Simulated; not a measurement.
AlN (wurtzite), cell Al64N64, begun in the crystal structure, held near 5 GPa [in the run: it stayed crystalline; mean temperature 284 K (target 300 K)]; MD at a mean temperature of 284 K and a mean pressure of 5.0 GPa, 3.0 ps sampled (in preparation the cell's angles were held), k-points: Γ only, no spin polarisation or spin-orbit coupling.

Prepared by CHGNet MD, then a few hundred DFT steps. Nuclei are classical, so zero-point motion is missing. On the run's last frame a denser k-mesh moved the forces by 0.007 eV/Å rms, the static pressure by 0.07 GPa and the free energy by -4 meV/atom, which is about how far such values are converged. Warnings of the run: stress scf threshold loose, symmetry auto disabled.

Q: What is the computed first peak of g(N-N); N-Al-N angle; volume per atom; density (PBE)?

A: 
| Property | Result |
|---|---|
| first peak of g(N-N) | 3.09 Å, height 13.0 |
| N-Al-N angle | mean 109°, spread 3°, most frequent near 110° |
| volume per atom | 10.4 Å³ |
| density | 3.26 g/cm³ |
